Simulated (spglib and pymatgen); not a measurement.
```
CELL_PARAMETERS angstrom
      3.50796     2.02532     5.87221
     -3.50796     2.02532     5.87221
      0.00000    -4.05064     5.87221
ATOMIC_POSITIONS crystal
  Ti 0.50000 0.00000 0.50000
  Ti 0.50000 0.50000 0.00000
  Ti 0.00000 0.50000 0.50000
  Mn 0.50000 0.50000 0.50000
  Cu 0.87503 0.87503 0.87503
  Cu 0.12497 0.12497 0.12497
  S  0.25425 0.25425 0.25425
  S  0.74575 0.74575 0.74575
  S  0.25624 0.73202 0.25624
  S  0.74376 0.26798 0.74376
  S  0.25624 0.25624 0.73202
  S  0.74376 0.74376 0.26798
  S  0.73202 0.25624 0.25624
  S  0.26798 0.74376 0.74376
```

Give the reciprocal lattice vectors (with 2π) and the volume of the Brillouin zone.

rows in 1/Å:
```
 0.8956   0.5171   0.3567
-0.8956   0.5171   0.3567
 0.0000  -1.0341   0.3567
```

Zone volume 0.9909 Å⁻³.

Reduce the Γ-centred 8×8×8 Monkhorst–Pack mesh by symmetry and time reversal: how many points are left?

65 of 512.

The structure is the DFT-relaxed one (GGA, GGA+U or r2SCAN) of Materials Project entry mp-1217139. By spglib and pymatgen, symprec 0.01 Å.
